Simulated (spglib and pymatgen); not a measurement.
**Sm3AlC structure problem**

Space group Pm-3m (No. 221); a = b = c = 5.0164 Å, α = β = γ = 90.00°

| atom | site | symmetry | x | y | z |
|---|---|---|---|---|---|
| Sm | 3c | 4/mm.m | 0.0000 | 0.5000 | 0.5000 |
| Al | 1a | m-3m | 0.0000 | 0.0000 | 0.0000 |
| C | 1b | m-3m | 0.5000 | 0.5000 | 0.5000 |

### Question
Which lines does a powder of this crystal give with Co Kα radiation (λ = 1.79026 Å)?

### Answer
Simulated powder pattern, Co Kα, λ = 1.79026 Å (kinematic, ideal powder, no thermal factors, no anomalous dispersion; the 30 strongest lines at most, above 1 %, up to 2θ = 90°):

| 2θ (°) | d (Å) | I/Imax (%) | hkl |
|---|---|---|---|
| 20.56 | 5.016 | 24 | (100) |
| 29.23 | 3.547 | 14 | (110) |
| 36.01 | 2.896 | 100 | (111) |
| 41.82 | 2.508 | 55 | (200) |
| 47.03 | 2.243 | 12 | (210) |
| 51.84 | 2.048 | 6.5 | (211) |
| 60.62 | 1.774 | 37 | (220) |
| 64.73 | 1.672 | 5.7 | (221)+(300) |
| 68.70 | 1.586 | 2.9 | (310) |
| 72.57 | 1.513 | 42 | (311) |
| 76.36 | 1.448 | 13 | (222) |
| 80.09 | 1.391 | 2.5 | (320) |
| 83.77 | 1.341 | 3.6 | (321) |

Coordinates from mp-7144 of the Materials Project (computed, not measured). Analysis: spglib and pymatgen, 0.01 Å.
